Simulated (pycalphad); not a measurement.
Source of the numbers: pycalphad with the COST 507 light-alloy database (1999); pressure 1 atm. The data set is of 1999 and partly superseded. Phase fractions are per mole of atoms. Diffusion is slow at the low end, where real alloys seldom reach equilibrium.

Question: Give the equilibrium state of Ti-5.513Ta (wt.%) at 227 °C.

Answer: hcp, fraction 0.989, with 2.0 Ta wt.%; bcc, fraction 0.011, with 98.6 Ta wt.%.
